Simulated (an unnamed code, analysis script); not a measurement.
**Constrained moments in NaFeO2**

Aim: the energy that it costs to turn one moment of NaFeO2 against the others.

Calculated with the unnamed code; PBEsol with U = 4.5 eV on Fe d (ortho-atomic projectors), PAW set soft_1 (files made for PBE).

The database entry behind the starting cell differs from later determinations by our own check (an axis about 1.0 % short against later determinations), so it need not match the best structure at ambient conditions.

### 1. The structure

Symmetry: R-3m, No. 166, trigonal system. Conventional cell: a = 3.019 Å, b = 3.019 Å, c = 15.934 Å, α = 90.00°, β = 90.00°, γ = 120.00°. Na has 6 O at 2.49 Å nearest. Nearest to Fe lie 6 O at 1.95 Å. Nearest to O lie 3 Fe at 1.95 Å and 3 Na at 2.49 Å. Farther neighbours and most contacts between anions are not listed.

The cell of this run holds 8 atoms, 2 of them with a starting moment; values «a cell» refer to the cell of the run in question.

### 2. Collinear start 1: antiferro q=(0,1/2,1/2) +-

The order that a run ends on hangs on its start, so several orders are typed and the lowest is carried on. The program's own search can turn an unstable start over.

File input.yaml:

```yaml
crystal:
  lattice:
    - [1.5093688722, 0.8714345246, 5.311356463]
    - [-3.0187377444, 1.7428690492, 10.622712926]
    - [-1.5093688722, -0.8714345247, 10.622712926]
  atoms:
    - { symbol: Na, position: [0.0, 0.0, 0.0] }
    - { symbol: Na, position: [0.0, 0.5, 0.0] }
    - { symbol: Fe, position: [0.5, 0.0, 0.5], spin: 4.0 }
    - { symbol: Fe, position: [0.5, 0.5, 0.5], spin: -4.0 }
    - { symbol: O, position: [0.778, 0.0, 0.778] }
    - { symbol: O, position: [0.778, 0.5, 0.778] }
    - { symbol: O, position: [0.222, 0.0, 0.222] }
    - { symbol: O, position: [0.222, 0.5, 0.222] }
magnetization:
  spin_polarized: true
kpoints:
  mp_grid: { grid: [8, 8, 8] }
hamiltonian:
  xc: pbesol
  hubbard:
    projectors: ortho-atomic
    sites: [{ species: Fe, l: d, u_eff: 4.5 }]
  pseudopotentials: { kind: paw, paw: { folder: soft_1 }, xc_functional: pbe }
scf:
  occupations: { method: fermi_dirac, width: 0.05 }
  max_iter: 120
  convergence: { dr2_threshold: 1.0e-08 }
output:
  write_density: true
  write_potential: true
  elf: true
  volumetric_format: npy
```

The run is started by

```sh
$ dft run input.yaml --threads 4 --pin off --max-ram 11264MiB --backend cpu --events-out ev --progress --plain --runs-dir out
```

Numbers of over 12 decimals in the logs are rounded to 6 here.

The program printed:

```text
basis.fft_grid_basis auto: the FFT boxes are laid along the combinations [[1, 0, 0], [-2, 1, 0], [0, -1, 1]] of the cell's own vectors, 5.590, 6.037 and 3.019 Å long. The dense box has 40×45×24 points. Along the cell's own vectors, as sized, it would have 40×75×72, 5.00 times as many. basis.fft_grid_basis: typed keeps the cell's own vectors: state it where this run's energies or levels are differenced outside the eng [...]
Engine: dft, aarch64-unknown-linux-gnu
Pseudopotentials: kind: paw
Pseudopotential: Na, paw, valence charge 9, recommended cutoff 420 eV (normal), soft_1/Na.paw
Pseudopotential: Fe, paw, valence charge 16, recommended cutoff 420 eV (normal), soft_1/Fe.paw
Pseudopotential: O, paw, valence charge 6, recommended cutoff 420 eV (normal), soft_1/O.paw
Functional definition: PBEsol
  exchange = pbesol_x
  correlation = pbesol_c
Crystal: 8 atoms, lattice volume = 83.833 Å³
Basis set: ecut = 420 eV, 1631 PW (Γ), FFT grids on a1, −2a1+a2, −a2+a3
Bands: 50, of which v1, the nominal top of the filled ones, is band 37 counted from 1 (36 counted from 0)
Symmetry: 4 space group operations
Space group: P2/m (ITA 10), of the structure as read, at distance tolerance 4.4e-5 Å
Magnetic group: BNS 10.49 (UNI 56), of the structure as read, at distance tolerance 4.4e-5 Å
k-points: 170 of 512
Non-local potential: Na, projectors of the file, l = 0: 3, l = 1: 2, l = 2: 1
Non-local potential: Fe, projectors of the file, l = 0: 3, l = 1: 2, l = 2: 3, l = 3: 1
Non-local potential: O, projectors of the file, l = 0: 2, l = 1: 2, l = 2: 1
PAW form: soft (Blöchl's): semilocal exchange-correlation on the pseudo side does not see the compensation charge
PAW frozen core: Na, regenerated for the run's functional, and the local potential with it (the file was generated under x = pbe(κ = 0.804, μ = 0.219515), c = pbe(β = 0.066725))
PAW frozen core: Fe, regenerated for the run's functional, and the local potential with it (the file was generated under x = pbe(κ = 0.804, μ = 0.219515), c = pbe(β = 0.066725))
PAW frozen core: O, regenerated for the run's functional, and the local potential with it (the file was generated under x = pbe(κ = 0.804, μ = 0.219515), c = pbe(β = 0.066725))
PAW one-centre angular grid: Na, 110 points (default); XC on 64 Gauss nodes
PAW one-centre angular grid: Fe, 590 points (default); XC on 64 Gauss nodes
PAW one-centre angular grid: O, 110 points (default); XC on 64 Gauss nodes
Initial density: superposition of atomic densities (chi_scale 0.1, normalization cell, long waves kept (reshape's long-wave potential 0.18 eV rms))
Starting moments: Σ|m| = 8 μB on 2 of 8 sites
Starting magnetic order: antiferromagnet; a translation exchanges its spin sublattices: spin-degenerate at every k-point
Initial wavefunctions: pseudopotential atomic-orbital guess
Functional: x = pbesol(κ = 0.804, μ = 0.123457), c = pbesol(β = 0.046)
the translation (0, 0.5, 0) carries every atom to within crystal.symmetry.tolerance of an atom of its element with the starting moment reversed, but both spin channels are solved: the dense FFT box has an odd point count along it
SCF iter   1: F=—  HF=-14089.381968 eV  |F-HF|=—  |Δ(HF+E_count)|=         —  Δρ=5.19e-2 (↑5.19e-2 ↓5.19e-2)  dr2=5.71e0  dr2_m=3.13e-1  M=-0.000 μB ∫|m|=8.138 μB  β_m=1.00  ethr=3.10e-3  ⟨swp⟩=5.9  Hψ=59195  notcnv=0  defer=291
preconditioner: auto → Kerker (q_TF=auto, 2.672 Å⁻¹)  [metal: Δε(μ)=0.063 eV  Ē_g=17.298 eV  σ=0.050 eV  W_gap=0.30  n_scr=30 (ndim 8)  ℏωp=29.8 eV  f_vac=0.000  D(μ)=0.42/eV (n_scr^D=0)]
spin=Collinear: Kerker preconditioning applied to the charge; magnetization (m = ρ↑ − ρ↓) channel mixes plain (no charge-response kernel on spin).
SCF iter   2: F=—  HF=-14088.841811 eV  |F-HF|=—  |Δ(HF+E_count)|=   5.40e-1  Δρ=3.14e-2 (↑3.14e-2 ↓3.14e-2)  dr2=2.31e0  dr2_m=3.13e-1  M=0.000 μB ∫|m|=8.783 μB  β_m=1.00  ethr=3.10e-3  ⟨swp⟩=2.5  Hψ=30476  notcnv=0  defer=1560
preconditioner: auto → Resta (q_TF=auto, 2.672 Å⁻¹)  ε∞=4.0  [insulator: Δε(μ)=0.928 eV  Ē_g=17.338 eV  σ=0.050 eV  W_gap=1.00  n_scr=30 (ndim 8)  ℏωp=29.8 eV  f_vac=0.000  D(μ)=0.00/eV (n_scr^D=0)  ε∞_Penn≈4.0]
spin=Collinear: Resta preconditioning applied to the charge; magnetization (m = ρ↑ − ρ↓) channel mixes plain (no charge-response kernel on spin).
SCF iter   3: F=—  HF=-14088.616781 eV  |F-HF|=—  |Δ(HF+E_count)|=   2.25e-1  Δρ=1.68e-2 (↑1.68e-2 ↓1.68e-2)  dr2=1.24e0  dr2_m=3.01e-3  M=-0.000 μB ∫|m|=8.852 μB  β_m=1.00  ethr=3.10e-3  ⟨swp⟩=2.0  Hψ=19370  notcnv=0  defer=1540
SCF iter   4: F=—  HF=-14088.636472 eV  |F-HF|=—  |Δ(HF+E_count)|=   1.97e-2  Δρ=7.19e-3 (↑7.19e-3 ↓7.18e-3)  dr2=7.10e-2  dr2_m=5.06e-3  M=0.000 μB ∫|m|=8.776 μB  β_m=0.30  ethr=1.67e-3  ⟨swp⟩=2.9  Hψ=29927  notcnv=0  defer=1486
SCF iter   5: F=—  HF=-14088.756237 eV  |F-HF|=—  |Δ(HF+E_count)|=   1.20e-1  Δρ=3.59e-3 (↑3.59e-3 ↓3.59e-3)  dr2=2.85e-2  dr2_m=5.04e-4  M=-0.000 μB ∫|m|=8.845 μB  β_m=1.00  ethr=9.60e-5  ⟨swp⟩=2.4  Hψ=34409  notcnv=0  defer=1510
SCF iter   6: F=—  HF=-14088.826051 eV  |F-HF|=—  |Δ(HF+E_count)|=   6.98e-2  Δρ=1.20e-3 (↑1.20e-3 ↓1.20e-3)  dr2=3.01e-3  dr2_m=1.91e-4  M=0.000 μB ∫|m|=8.841 μB  β_m=0.30  ethr=3.85e-5  ⟨swp⟩=2.0  Hψ=28260  notcnv=0  defer=1510
SCF iter   7: F=—  HF=-14088.862667 eV  |F-HF|=—  |Δ(HF+E_count)|=   3.66e-2  Δρ=1.35e-3 (↑1.35e-3 ↓1.35e-3)  dr2=4.16e-3  dr2_m=3.91e-4  M=0.000 μB ∫|m|=8.831 μB  β_m=0.30  ethr=4.07e-6  ⟨swp⟩=2.0  Hψ=30750  notcnv=0  defer=1480
SCF iter   8: F=—  HF=-14088.879804 eV  |F-HF|=—  |Δ(HF+E_count)|=   1.71e-2  Δρ=6.22e-4 (↑6.21e-4 ↓6.22e-4)  dr2=2.76e-4  dr2_m=2.02e-4  M=-0.000 μB ∫|m|=8.853 μB  β_m=1.00  ethr=4.07e-6  ⟨swp⟩=2.0  Hψ=30641  notcnv=0  defer=1472
SCF iter   9: F=—  HF=-14088.888627 eV  |F-HF|=—  |Δ(HF+E_count)|=   8.82e-3  Δρ=3.26e-4 (↑3.26e-4 ↓3.26e-4)  dr2=1.89e-4  dr2_m=2.85e-5  M=0.000 μB ∫|m|=8.861 μB  β_m=1.00  ethr=3.73e-7  ⟨swp⟩=2.0  Hψ=28423  notcnv=0  defer=1472
SCF iter  10: F=—  HF=-14088.893563 eV  |F-HF|=—  |Δ(HF+E_count)|=   4.94e-3  Δρ=1.69e-4 (↑1.69e-4 ↓1.69e-4)  dr2=2.41e-5  dr2_m=9.40e-6  M=0.000 μB ∫|m|=8.863 μB  β_m=0.30  ethr=2.56e-7  ⟨swp⟩=2.0  Hψ=27764  notcnv=0  defer=1472
Mixer restart at iter 10: flushing history
spin-set hold released at iteration 10 (settled: charge residual and site-moment steps within their bounds): the magnetisation degrees of freedom join the quasi-Newton model from the next iteration; the mixer history was flushed
SCF iter  11: F=—  HF=-14088.896349 eV  |F-HF|=—  |Δ(HF+E_count)|=   2.79e-3  Δρ=2.06e-4 (↑2.06e-4 ↓2.06e-4)  dr2=2.48e-5  dr2_m=1.92e-5  M=0.000 μB ∫|m|=8.867 μB  β_m=0.65  ethr=3.26e-8  ⟨swp⟩=2.0  Hψ=28152  notcnv=0  defer=1472
SCF iter  12: F=—  HF=-14088.899502 eV  |F-HF|=—  |Δ(HF+E_count)|=   3.15e-3  Δρ=1.49e-4 (↑1.49e-4 ↓1.49e-4)  dr2=8.16e-6  dr2_m=1.19e-5  M=-0.000 μB ∫|m|=8.876 μB  β_m=0.82  ethr=3.26e-8  ⟨swp⟩=2.0  Hψ=28112  notcnv=0  defer=1472
SCF iter  13: F=—  HF=-14088.899528 eV  |F-HF|=—  |Δ(HF+E_count)|=   2.61e-5  Δρ=5.35e-5 (↑5.35e-5 ↓5.35e-5)  dr2=4.44e-6  dr2_m=7.21e-7  M=0.000 μB ∫|m|=8.877 μB  β_m=0.84  ethr=1.10e-8  ⟨swp⟩=2.0  Hψ=28126  notcnv=0  defer=1472
SCF iter  14: F=—  HF=-14088.899530 eV  |F-HF|=—  |Δ(HF+E_count)|=   1.49e-6  Δρ=4.73e-5 (↑4.73e-5 ↓4.73e-5)  dr2=4.76e-6  dr2_m=3.77e-7  M=-0.000 μB ∫|m|=8.877 μB  β_m=0.69  ethr=6.00e-9  ⟨swp⟩=2.0  Hψ=22632  notcnv=0  defer=1472
SCF iter  15: F=—  HF=-14088.899529 eV  |F-HF|=—  |Δ(HF+E_count)|=   6.96e-7  Δρ=1.72e-5 (↑1.71e-5 ↓1.72e-5)  dr2=5.66e-7  dr2_m=4.09e-8  M=-0.000 μB ∫|m|=8.877 μB  β_m=0.70  ethr=6.00e-9  ⟨swp⟩=2.0  Hψ=21168  notcnv=0  defer=1472
SCF iter  16: F=—  HF=-14088.899529 eV  |F-HF|=—  |Δ(HF+E_count)|=   1.11e-7  Δρ=5.74e-6 (↑5.73e-6 ↓5.74e-6)  dr2=7.14e-8  dr2_m=6.25e-9  M=-0.000 μB ∫|m|=8.877 μB  β_m=0.74  ethr=7.64e-10  ⟨swp⟩=2.0  Hψ=21941  notcnv=0  defer=1472
SCF iter  17: F=-14088.899529 eV  HF=-14088.899529 eV  |F-HF|=1.35e-10  |Δ(HF+E_count)|=   9.65e-9  Δρ=6.53e-7 (↑6.52e-7 ↓6.53e-7)  dr2=1.23e-9  dr2_m=7.93e-11  M=0.000 μB ∫|m|=8.877 μB  ethr=1.35e-11  ⟨swp⟩=8.9  Hψ=59301  notcnv=0
SCF 1 converged in 17 iterations: F = -14088.899529 eV  dr2 = 1.23e-9
  greatest PAW one-centre occupation: 1.002 electrons in one spin orbital (limit 2), on the Fe atom at site 2 (counted from 0), in its partial waves of l = 1
SCF converged after 17 iterations
Magnetization: 0.0000 μB (37.0000 up, 37.0000 down)
Absolute magnetization: 8.8868 μB (∫|ρ↑−ρ↓|, with the PAW one-centre terms)
Spin contamination: 4.8260 ħ² per cell (⟨S²⟩ above its minimum at these occupations)
Per-site moments (μB) at R_I (Å): [(0.010200, 1.025844), (-0.010200, 1.025844), (3.816616, 0.805692), (-3.816617, 0.805692), (-0.084775, 0.805692), (0.084776, 0.805692), (-0.084775, 0.805692), (0.084776, 0.805692)]
Free energy (F): -14088.899529 eV
Harris-Foulkes:  -14088.899529 eV  (|F-HF|=1.35e-10)
Internal energy: -14088.899529 eV  (E = F + TS)
E sigma→0 (E₀):  -14088.899529 eV
Entropy (-TS):   -0.000000 eV (-0.000 meV/atom)
Fermi energy:    10.586845 eV
--- Per-component energies (eV) ---
  E_band       = -1064.411809
  E_kinetic    = 1548.501739
  E_local      = -9930.720088  (includes V_loc(G=0)·N_el)
  E_nonlocal   = 1353.684450
  E_hartree    = 3862.381112
  E_xc         = -575.514719
  E_vxc        = -740.794885  (∫ρ·V_xc dr)
  E_hubbard    = 3.316425  (on-site DFT+U / exact-exchange correction)
  E_vhub       = -19.913490  (the Hubbard potential's part of the band-sum identity)
  E_paw        = -3889.757095  (= ΣΔE_a)
  E_vpaw       = -999.934203  (= ΣTr[D̂ρ^β])
  E_aug_tail   = 0.001071  (compensation charges beyond the density's cutoff)
  E_ewald      = -6461.401368
  E_core_change = 0.608943  (= ΣΔE_core)
  E_smearing   = -0.000000  (= −TS)
  E_closure    = 0.000000  (closes the sum)
  Σ components = -14088.899529   (vs F -14088.899529, Δ=0.00e0)
--- Band table (eV; the first three rows and the last of 340) ---
  k-point 0 ↑: bands = [... 33 lower, 7.9543, 7.9624, 9.4418, 9.4435, 11.4870, 11.8039, 12.0092, 12.3985, ... 9 higher]
  k-point 1 ↑: bands = [... 33 lower, 7.7894, 7.9173, 9.1975, 9.4733, 11.7080, 11.8221, 11.9436, 12.8568, ... 9 higher]
  k-point 2 ↑: bands = [... 33 lower, 7.6396, 8.1849, 8.5020, 9.4811, 11.7425, 11.8749, 12.0690, 12.5579, ... 9 higher]
  k-point 169 ↓: bands = [... 33 lower, 7.8516, 7.8889, 8.4913, 9.8514, 11.4793, 11.8147, 12.0214, 12.3031, ... 9 higher]
Occupation matrices written to <dir>
```

The job ended after 38 s (4 threads of Arm Neoverse V1, shared host; peak memory 1.3 GiB; 2.5 min of CPU time).

It ends antiferromagnetic, with 3.82 μB on the largest site.

### 3. Collinear start 2: antiferro q=(0,0,1/2) +-

The density is converged from the given moments; the state reached depends on that start.

This run holds the same structure in another cell (b 11.180 → 5.590 Å, c 10.765 → 11.180 Å, α 15.7 → 31.3°, β 27.5 → 31.3°).

input.yaml, the sections that differ from step 2:

```yaml
crystal:
  lattice:
    - [1.5093688722, 0.8714345246, 5.311356463]
    - [-1.5093688722, 0.8714345246, 5.311356463]
    - [0.0, -3.4857380986, 10.622712926]
  atoms:
    - { symbol: Na, position: [0.0, 0.0, 0.0] }
    - { symbol: Na, position: [0.0, 0.0, 0.5] }
    - { symbol: Fe, position: [0.5, 0.5, 0.25], spin: 4.0 }
    - { symbol: Fe, position: [0.5, 0.5, 0.75], spin: -4.0 }
    - { symbol: O, position: [0.778, 0.778, 0.389] }
    - { symbol: O, position: [0.778, 0.778, 0.889] }
    - { symbol: O, position: [0.222, 0.222, 0.111] }
    - { symbol: O, position: [0.222, 0.222, 0.611] }
kpoints:
  mp_grid: { grid: [8, 8, 4] }
# magnetization, hamiltonian, scf: as in step 2
# output: removed
```

The program printed:

```text
[...]
Crystal: 8 atoms, lattice volume = 83.833 Å³
Basis set: ecut = 420 eV, 1629 PW (Γ), FFT grids on a1−a2, a2, −a1−a2+a3
Bands: 50, of which v1, the nominal top of the filled ones, is band 37 counted from 1 (36 counted from 0)
Symmetry: 4 space group operations
[...]
k-points: 78 of 256
[...]
Starting moments: Σ|m| = 8 μB on 2 of 8 sites
[...]
Free energy (F): -14088.901077 eV
[...]
Internal energy: -14088.901077 eV  (E = F + TS)
E sigma→0 (E₀):  -14088.901077 eV
Entropy (-TS):   -0.000000 eV (-0.000 meV/atom)
Fermi energy:    10.593029 eV
[...]
Occupation matrices written to <dir>
[key lines of the parts left out:]
SCF converged after 17 iterations
Magnetization: 0.0000 μB (37.0000 up, 37.0000 down)
```

Run time: 8.8 s. Hardware: 4 threads; peak memory 0.79 GiB; 34 s of CPU time.

It ends antiferromagnetic, with 3.82 μB on the largest site.

### 4. Collinear start 3: antiferro q=(1/2,1/2,1/2) +-

A self-consistent run from these starting moments shows which magnetic state they lead to.

This run holds the same structure in another cell (a 5.590 → 11.180 Å, b 5.590 → 10.765 Å, c 11.180 → 10.765 Å, α 31.3 → 16.1°, β 31.3 → 15.7°, γ 31.3 → 15.7°).

input.yaml, the sections that differ from step 3:

```yaml
crystal:
  lattice:
    - [3.0187377444, 1.7428690492, 10.622712926]
    - [0.0, 1.7428690492, 10.622712926]
    - [1.5093688722, -0.8714345247, 10.622712926]
  atoms:
    - { symbol: Na, position: [0.0, 0.0, 0.0] }
    - { symbol: Na, position: [0.5, 0.0, 0.0] }
    - { symbol: Fe, position: [0.75, 0.5, 0.5], spin: 4.0 }
    - { symbol: Fe, position: [0.25, 0.5, 0.5], spin: -4.0 }
    - { symbol: O, position: [0.611, 0.778, 0.778] }
    - { symbol: O, position: [0.111, 0.778, 0.778] }
    - { symbol: O, position: [0.889, 0.222, 0.222] }
    - { symbol: O, position: [0.389, 0.222, 0.222] }
kpoints:
  mp_grid: { grid: [4, 8, 8] }
# magnetization, hamiltonian, scf: as in step 3
```

The program printed:

```text
[...]
Crystal: 8 atoms, lattice volume = 83.833 Å³
Basis set: ecut = 420 eV, 1589 PW (Γ), FFT grids on a1−a3, a2−a3, a3
Bands: 50, of which v1, the nominal top of the filled ones, is band 37 counted from 1 (36 counted from 0)
Symmetry: 12 space group operations
[...]
k-points: 35 of 256
[...]
Starting moments: Σ|m| = 8 μB on 2 of 8 sites
[...]
Free energy (F): -14088.696881 eV
[...]
Internal energy: -14088.696881 eV  (E = F + TS)
E sigma→0 (E₀):  -14088.696881 eV
Entropy (-TS):   -0.000000 eV (-0.000 meV/atom)
Fermi energy:    10.537484 eV
[...]
Occupation matrices written to <dir>
[key lines of the parts left out:]
SCF converged after 14 iterations
Magnetization: 0.0000 μB (37.0000 up, 37.0000 down)
```

The job ended after 3.6 s (4 threads; peak memory 0.57 GiB).

It ends antiferromagnetic, with 3.88 μB on the largest site.

### 5. The collinear states

```
                 typed order  atoms        final state  energy (meV/atom)  largest moment (μB)
  antiferro q=(0,1/2,1/2) +-      8  antiferromagnetic               0.19                 3.82
    antiferro q=(0,0,1/2) +-      8  antiferromagnetic               0.00                 3.82
antiferro q=(1/2,1/2,1/2) +-      8  antiferromagnetic              25.52                 3.88
```

The session goes on from the lowest state with moments found, typed antiferro q=(0,0,1/2) +-.

Spin moment in the atom's sphere by atom:

```
atom  spin moment in the atom's sphere (μB)
 Na1                                   0.00
 Na2                                   0.00
 Fe3                                   3.82
 Fe4                                  -3.82
  O5                                   0.08
  O6                                  -0.08
  O7                                   0.08
  O8                                  -0.08
```

Tables count atoms from 1; parts of the log count from 0.

[end of part 1 of 2]

[Logs and program files are shortened in this print: banners, set-up blocks, solver, clock and traceback lines can be left out without a mark of their own.]

[Logs are printed without paths, hosts, clocks, repeated set-up lines and the standing remarks that a program may print on its own settings, such as how far it seeks lower states.]

[Hosts, paths, dates, database ids (printed as entryN), source tags and the programs' standing remarks are cut or masked in the printed files.]
